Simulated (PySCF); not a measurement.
Gas-phase reaction: C2Cl4 + 6 (CH3)2SiH2 = 2 CH3SiHCl2 + 4 (CH3)3SiH

Energies from PySCF (xtb for GFN2), thermal terms from the rigid-rotor harmonic-oscillator model, ideal gas at 1 bar. † marks an energy on the PBE0/def2-TZVP geometry and frequencies; other levels use their own. MP2 and CCSD(T) freeze the core. All species are closed-shell singlets. B3LYP is the form with VWN-RPA correlation. MP2 isn't extrapolated to the basis-set limit. CCSD(T) isn't extrapolated to the basis-set limit.

```json
[
 {"level": "B3LYP/def2-TZVP†", "ΔH°(298 K), kJ": "[?]"},
 {"level": "CCSD(T)/def2-SVP†", "ΔH°(298 K), kJ": "-774"},
 {"level": "GFN2-xTB", "ΔH°(298 K), kJ": "[?]"},
 {"level": "MP2/def2-SVP†", "ΔH°(298 K), kJ": "[?]"},
 {"level": "PBE/def2-SVP", "ΔH°(298 K), kJ": "-755"},
 {"level": "LDA/def2-TZVP†", "ΔH°(298 K), kJ": "-797"}
]
```

### Question
What belongs in the gaps?

### Answer

- B3LYP/def2-TZVP†, ΔH°(298 K), kJ: -789
- GFN2-xTB, ΔH°(298 K), kJ: -498
- MP2/def2-SVP†, ΔH°(298 K), kJ: -800
